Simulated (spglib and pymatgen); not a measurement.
Pr2MgNi9: trigonal, a = 4.9925 Å, b = 4.9925 Å, c = 24.1615 Å, α = 90.00°, β = 90.00°, γ = 120.00°.

### Question
Compute d for (1 3 -2) and (-2 3 -1) and their interplanar angle.

### Answer
d(1 3 -2) = 1.193 Å, d(-2 3 -1) = 1.630 Å, angle between normals 54.6°; both lie in the zone [359].

### Question
Compute d for (233) and (3 2 -2) and their interplanar angle.

### Answer
d(233) = 0.984 Å, d(3 2 -2) = 0.989 Å, angle between normals 17.6°; both lie in the zone [-12 13 -5].

### Question
Give the spacings of the planes (212) and (122) and the angle between them.

### Answer
d(212) = 1.619 Å, d(122) = 1.619 Å, angle between normals 21.6°; both lie in the zone [-2 -2 3].

The structure is the DFT-relaxed one (GGA, GGA+U or r2SCAN) of Materials Project entry mp-1219964. By spglib and pymatgen, symprec 0.01 Å.
